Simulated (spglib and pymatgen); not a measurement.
Space group P-6 (No. 174); a = b = 8.965 Å, c = 3.636 Å, α = β = 90.00°, γ = 120.00°

```csv
atom,site,symmetry,x,y,z
Dy,1a,-6..,0.0000,0.0000,0.0000
Dy,1f,-6..,0.6667,0.3333,0.5000
Fe,3j,m..,0.3890,0.0943,0.0000
Fe,3j,m..,0.2137,0.3914,0.0000
Fe,3k,m..,0.2852,0.2349,0.5000
Fe,3k,m..,0.1165,0.5465,0.5000
P,3j,m..,0.6300,0.0772,0.0000
P,3k,m..,0.0436,0.2654,0.5000
P,1c,-6..,0.3333,0.6667,0.0000
```

Expand the sites to the full conventional cell.

21 atoms, in fractional coordinates:

| atom | x | y | z |
|---|---|---|---|
| Dy | 0.0000 | 0.0000 | 0.0000 |
| Dy | 0.6667 | 0.3333 | 0.5000 |
| Fe | 0.3890 | 0.0943 | 0.0000 |
| Fe | 0.7053 | 0.6110 | 0.0000 |
| Fe | 0.9057 | 0.2947 | 0.0000 |
| Fe | 0.1777 | 0.7863 | 0.0000 |
| Fe | 0.2137 | 0.3914 | 0.0000 |
| Fe | 0.6086 | 0.8223 | 0.0000 |
| Fe | 0.2852 | 0.2349 | 0.5000 |
| Fe | 0.7651 | 0.0503 | 0.5000 |
| Fe | 0.9497 | 0.7148 | 0.5000 |
| Fe | 0.1165 | 0.5465 | 0.5000 |
| Fe | 0.4300 | 0.8835 | 0.5000 |
| Fe | 0.4535 | 0.5700 | 0.5000 |
| P | 0.4472 | 0.3700 | 0.0000 |
| P | 0.6300 | 0.0772 | 0.0000 |
| P | 0.9228 | 0.5528 | 0.0000 |
| P | 0.0436 | 0.2654 | 0.5000 |
| P | 0.2218 | 0.9564 | 0.5000 |
| P | 0.7346 | 0.7782 | 0.5000 |
| P | 0.3333 | 0.6667 | 0.0000 |

The structure is the DFT-relaxed one (GGA, GGA+U or r2SCAN) of Materials Project entry mp-1190791. By spglib and pymatgen, symprec 0.01 Å.
